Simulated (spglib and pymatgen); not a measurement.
```cif
data_CaHo2Te4
_chemical_formula_sum 'Ca1 Ho2 Te4'
_space_group_name_H-M_alt 'P2/m'
_space_group_IT_number 10
_space_group_name_Hall '-P 2y'
_cell_length_a 7.50754
_cell_length_b 4.39202
_cell_length_c 7.70141
_cell_angle_alpha 90.000
_cell_angle_beta 108.070
_cell_angle_gamma 90.000
loop_
_space_group_symop_operation_xyz
  'x, y, z'
  '-x, -y, -z'
  '-x, y, -z'
  'x, -y, z'
loop_
_atom_site_label
_atom_site_type_symbol
_atom_site_symmetry_multiplicity
_atom_site_Wyckoff_symbol
_atom_site_fract_x
_atom_site_fract_y
_atom_site_fract_z
_atom_site_occupancy
Ca1 Ca 1 g 0.50000 0.00000 0.50000 1
Ho1 Ho 1 a 0.00000 0.00000 0.00000 1
Ho2 Ho 1 e 0.50000 0.50000 0.00000 1
Te1 Te 2 n 0.23945 0.50000 0.24381 1
Te2 Te 2 m 0.74570 0.00000 0.23660 1
```

**Question.** Compute the powder pattern for Cu Kα radiation (λ = 1.54184 Å).

**Answer.** Simulated powder pattern, Cu Kα, λ = 1.54184 Å (kinematic, ideal powder, no thermal factors, no anomalous dispersion; the 30 strongest lines at most, above 1 %, up to 2θ = 90°):

| 2θ (°) | I/Imax (%) | hkl |
|---|---|---|
| 12.09 | 47 | (001) |
| 23.79 | 14 | (110) |
| 24.12 | 9.1 | (-2 0 1) |
| 28.51 | 100 | (111) |
| 29.02 | 48 | (-2 0 2) |
| 31.29 | 6.5 | (-1 1 2) |
| 37.05 | 9.3 | (112) |
| 40.40 | 19 | (202) |
| 40.73 | 38 | (-1 1 3) |
| 41.10 | 19 | (020) |
| 41.54 | 36 | (-3 1 1) |
| 43.00 | 4.5 | (021) |
| 43.25 | 5.6 | (310) |
| 49.82 | 10 | (004) |
| 51.10 | 20 | (-2 2 2) |
| 51.20 | 9.6 | (400) |
| 59.00 | 12 | (222) |
| 60.16 | 5.9 | (-4 0 4) |
| 66.31 | 8.5 | (313) |
| 66.50 | 8.6 | (024) |
| 67.31 | 8.5 | (131) |
| 67.31 | 8.3 | (-3 1 5) |
| 67.66 | 8.3 | (420) |
| 68.46 | 8.0 | (-5 1 3) |
| 73.13 | 6.2 | (115) |
| 74.64 | 6.3 | (-1 3 3) |
| 74.79 | 6.0 | (511) |
| 75.19 | 6.2 | (-3 3 1) |
| 75.45 | 6.1 | (-4 2 4) |
| 88.21 | 4.0 | (-2 2 6) |

Coordinates from mp-1227385 of the Materials Project (computed, not measured). Analysis: spglib and pymatgen, 0.01 Å.
